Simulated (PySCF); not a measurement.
Gas-phase reaction: AlCl2NH2 ⇌ AlH + HCl + N + Cl

Method: PySCF energies plus ideal-gas RRHO corrections (1 bar). † marks an energy on the PBE0/def2-TZVP geometry and frequencies; other levels use their own. CCSD(T) freezes the core. Open shells (unrestricted): N (multiplicity 4), Cl (multiplicity 2, electronic degeneracy 6); the rest are closed-shell singlets. Spin-orbit splitting is ignored; it lowers the true energy and changes the entropy of Cl. B3LYP is the form with VWN-RPA correlation. AlCl2NH2: computed as isolated molecules; such fragments, hydroxides, amides, oligomers or adducts are transient or little studied in the gas. CCSD(T) isn't extrapolated to the basis-set limit; its ΔH°(298 K) is 1127.6 kJ in def2-SVP and 1190.5 kJ in def2-TZVPP. The harmonic model lacks anharmonicity and excited electronic states, which grow with temperature; levels with a mode under 35 cm⁻¹ are left out.

| level | ΔE electronic, kJ | ΔH°(298 K), kJ | ΔS°(298 K), J/K | ΔG°(1400 K), kJ |
|---|---|---|---|---|
| B3LYP/def2-TZVP† | 1246 | 1210 | 373 | 684 |
| BLYP/def2-TZVP† | 1240 | 1203 | 373 | 677 |
| CCSD(T)/def2-SVP† | 1165 | 1128 | 373 | 602 |
| HF/def2-TZVP† | 930 | 893 | 373 | 367 |
| M06-2X/def2-TZVP† | 1290 | 1253 | 373 | 728 |
| PBE/def2-SVP | 1308 | 1272 | 371 | 750 |
| PBE0/def2-QZVP† | 1285 | 1248 | 373 | 723 |
| PBE0/def2-SVP† | 1280 | 1243 | 373 | 718 |
| LDA/def2-TZVP† | 1461 | 1425 | 373 | 899 |
ΔH° is lowest at HF/def2-TZVP† and highest at LDA/def2-TZVP†. No reference value is set beside these.
